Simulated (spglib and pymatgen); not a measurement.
CuH₆BrN₂ in C2/c

```cif
data_H24Br4Cu4N8
_chemical_formula_sum 'Cu4 H24 Br4 N8'
_space_group_name_H-M_alt 'C2/c'
_space_group_IT_number 15
_space_group_name_Hall '-C 2yc'
_cell_length_a 6.67585
_cell_length_b 12.87165
_cell_length_c 5.80566
_cell_angle_alpha 90.000
_cell_angle_beta 114.625
_cell_angle_gamma 90.000
loop_
_space_group_symop_operation_xyz
  'x, y, z'
  '-x, -y, -z'
  '-x, y, -z+1/2'
  'x, -y, z+1/2'
  'x+1/2, y+1/2, z'
  '-x+1/2, -y+1/2, -z'
  '-x+1/2, y+1/2, -z+1/2'
  'x+1/2, -y+1/2, z+1/2'
loop_
_atom_site_label
_atom_site_type_symbol
_atom_site_symmetry_multiplicity
_atom_site_Wyckoff_symbol
_atom_site_fract_x
_atom_site_fract_y
_atom_site_fract_z
_atom_site_occupancy
Cu1 Cu 4 a 0.00000 0.00000 0.00000 1
H1 H 8 f 0.20439 0.38443 0.21292 1
H2 H 8 f 0.22659 0.62832 0.00828 1
H3 H 8 f 0.09967 0.18865 0.58753 1
Br1 Br 4 e 0.00000 0.63664 0.25000 1
N1 N 8 f 0.18434 0.12050 0.59987 1
```

How many optical modes are there at Γ, of which symmetry, and which show in IR and Raman spectra?

Point group 2/m, 20 atoms in the primitive cell, 60 modes. Γ = 13Ag + 14Bg + 16Au + 17Bu. Acoustic: Au + 2Bu. IR active: 15Au + 15Bu. Raman active: 13Ag + 14Bg. Silent: none. (Labels as in phonopy's character tables, standard setting.)

Structure: Materials Project mp-866097, relaxed with DFT. Analysis: spglib and pymatgen, 0.01 Å.
